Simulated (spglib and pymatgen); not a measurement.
```
CELL_PARAMETERS angstrom
      3.84899    -6.40196     0.00000
      3.84899     6.40196     0.00000
      0.00000     0.00000    12.73042
ATOMIC_POSITIONS crystal
  Cs 0.01706 0.01706 0.00000
  Cs 0.98294 0.98294 0.50000
  Cs 0.68000 0.32000 0.75000
  Cs 0.32000 0.68000 0.25000
  Cu 0.66125 0.35611 0.12245
  Cu 0.33875 0.64389 0.62245
  Cu 0.35611 0.66125 0.87755
  Cu 0.64389 0.33875 0.37755
  Br 0.93550 0.46822 0.48562
  Br 0.06450 0.53178 0.98562
  Br 0.46822 0.93550 0.51438
  Br 0.53178 0.06450 0.01438
  Br 0.49149 0.49149 0.50000
  Br 0.50851 0.50851 0.00000
  Br 0.80322 0.19678 0.25000
  Br 0.19678 0.80322 0.75000
  Br 0.33179 0.18741 0.28119
  Br 0.66821 0.81259 0.78119
  Br 0.18741 0.33179 0.71881
  Br 0.81259 0.66821 0.21881
```

Task: Give the reciprocal lattice vectors (with 2π) and the volume of the Brillouin zone.

Result: rows in 1/Å:
```
 0.8162  -0.4907   0.0000
 0.8162   0.4907   0.0000
 0.0000   0.0000   0.4936
```

Zone volume 0.3954 Å⁻³.

Task: Reduce the Γ-centred 5×5×3 Monkhorst–Pack mesh by symmetry and time reversal: how many points are left?

Result: 18 of 75.

Structure: Materials Project mp-27336, relaxed with DFT. (spglib and pymatgen; tolerance 0.01 Å.)
